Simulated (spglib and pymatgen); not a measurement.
Cs$_{5}$Na(W$_{2}$N$_{5}$)$_{2}$: a form to analyse

A powder of Cs$_{5}$Na(W$_{2}$N$_{5}$)$_{2}$ is tetragonal.

Simulated powder pattern, Cu Kα, λ = 1.54184 Å (kinematic, ideal powder, no thermal factors, no anomalous dispersion; the 18 strongest lines at most, above 1 %, up to 2θ = 90°):

| 2θ (°) | I/Imax (%) |
|---|---|
| 11.67 | 6.1 |
| 12.43 | 4.8 |
| 17.08 | 7.1 |
| 24.63 | 7.7 |
| 26.64 | 5.9 |
| 27.68 | 7.4 |
| 28.02 | 56 |
| 28.10 | 100 |
| 40.04 | 16 |
| 40.28 | 5.1 |
| 49.63 | 35 |
| 49.78 | 13 |
| 57.91 | 5.9 |
| 58.10 | 8.6 |
| 65.54 | 6.7 |
| 65.59 | 6.3 |
| 79.69 | 5.9 |
| 79.81 | 4.9 |

Q: Index the lines and give the lattice centring and cell parameters.

A: Centring I, a = b = 14.2424 Å, c = 8.9557 Å, α = β = γ = 90.00°. Lines: 11.67° (101), 12.43° (200), 17.08° (121)+(211), 24.63° (321)+(231), 26.64° (222), 27.68° (411)+(141), 28.02° (240)+(420), 28.10° (312)+(132), 40.04° (620)+(260), 40.28° (004), 49.63° (172)+(552), 49.78° (244)+(424), 57.91° (480)+(840), 58.10° (624)+(264), 65.54° (10 0 0)+(860), 65.59° (932)+(392), 79.69° (3 11 2)+(792), 79.81° (864)+(10 0 4). The structure behind the pattern has space group I4₁ (No. 80); the lines alone need not fix it.

Coordinates from mp-1203906 of the Materials Project (computed, not measured). Analysis: spglib and pymatgen, 0.01 Å.
